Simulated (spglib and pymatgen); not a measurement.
Space group P-6 (No. 174); a = b = 9.1399 Å, c = 3.4370 Å, α = β = 90.00°, γ = 120.00°

```csv
atom,site,symmetry,x,y,z
Li,1a,-6..,0.0000,0.0000,0.0000
Li,1d,-6..,0.3333,0.6667,0.5000
Fe,3j,m..,0.3940,0.2237,0.0000
Fe,3k,m..,0.2234,0.2913,0.5000
Fe,3k,m..,0.5388,0.1138,0.5000
Fe,3j,m..,0.0908,0.3812,0.0000
P,3k,m..,0.2501,0.0605,0.5000
P,1e,-6..,0.6667,0.3333,0.0000
P,3j,m..,0.0840,0.6245,0.0000
```

In the conventional cell, repeated periodically, the P atom at (0.6667, 0.3333, 0.0000) of the first cell is replaced by Sc; no atom relaxes.

What space group results, and how do the sites split?

Hexagonal, point group -6 (order 6, from 6), Pearson symbol hP21. Sites in one of the equivalent settings:

Space group P-6 (No. 174); a = 9.1399 Å, b = 9.1399 Å, c = 3.4370 Å, α = 90.00°, β = 90.00°, γ = 120.00°

```json
[
 {"atom": "Li", "site": "1a", "symmetry": "-6..", "x": "0.0000", "y": "0.0000", "z": "0.0000"},
 {"atom": "Li", "site": "1d", "symmetry": "-6..", "x": "0.3333", "y": "0.6667", "z": "0.5000"},
 {"atom": "Fe", "site": "3j", "symmetry": "m..", "x": "0.3940", "y": "0.2237", "z": "0.0000"},
 {"atom": "Fe", "site": "3k", "symmetry": "m..", "x": "0.2234", "y": "0.2913", "z": "0.5000"},
 {"atom": "Fe", "site": "3k", "symmetry": "m..", "x": "0.5388", "y": "0.1138", "z": "0.5000"},
 {"atom": "Fe", "site": "3j", "symmetry": "m..", "x": "0.0908", "y": "0.3812", "z": "0.0000"},
 {"atom": "P", "site": "3k", "symmetry": "m..", "x": "0.2501", "y": "0.0605", "z": "0.5000"},
 {"atom": "Sc", "site": "1e", "symmetry": "-6..", "x": "0.6667", "y": "0.3333", "z": "0.0000"},
 {"atom": "P", "site": "3j", "symmetry": "m..", "x": "0.0840", "y": "0.6245", "z": "0.0000"}
]
```

Coordinates from mp-760680 of the Materials Project (computed, not measured). Worked out with spglib and pymatgen to 0.01 Å.
